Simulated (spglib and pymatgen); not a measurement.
**NdSb2Pd: one structure**

An unreduced description of a crystal follows.

```cif
data_Nd2Pd2Sb4
_chemical_formula_sum 'Nd2 Pd2 Sb4'
_space_group_name_H-M_alt 'P 1'
_space_group_IT_number 1
_cell_length_a 6.35791
_cell_length_b 11.75181
_cell_length_c 4.49572
_cell_angle_alpha 112.492
_cell_angle_beta 135.000
_cell_angle_gamma 57.247
loop_
_space_group_symop_operation_xyz
  'x, y, z'
loop_
_atom_site_label
_atom_site_type_symbol
_atom_site_fract_x
_atom_site_fract_y
_atom_site_fract_z
_atom_site_occupancy
Nd1 Nd 0.90889 0.54778 0.35408 1
Nd2 Nd 0.91049 0.04618 0.35408 1
Pd1 Pd 0.65969 0.79698 0.85408 1
Pd2 Pd 0.15969 0.79698 0.85408 1
Sb1 Sb 0.65969 0.29698 0.85408 1
Sb2 Sb 0.51099 0.94568 0.35408 1
Sb3 Sb 0.15969 0.29698 0.85408 1
Sb4 Sb 0.30839 0.64828 0.35408 1
```

Problem. Determine the space group and list the independent atoms.

Solution. Tetragonal, point group 4/mmm, Pearson symbol tP8; the primitive cell holds 8 atoms. Sites, in one of the equivalent choices of origin:

Space group P4/nmm, origin choice 1 (No. 129); a = b = 4.4957 Å, c = 9.8834 Å, α = β = γ = 90.00°

```csv
atom,site,symmetry,x,y,z
Nd,2c,4mm,0.5000,0.0000,0.2492
Sb,2c,4mm,0.0000,0.5000,0.1487
Sb,2b,-4m2,0.5000,0.5000,0.5000
Pd,2a,-4m2,0.0000,0.0000,0.0000
```

Coordinates from mp-21122 of the Materials Project (computed, not measured). Analysis: spglib and pymatgen, 0.01 Å.
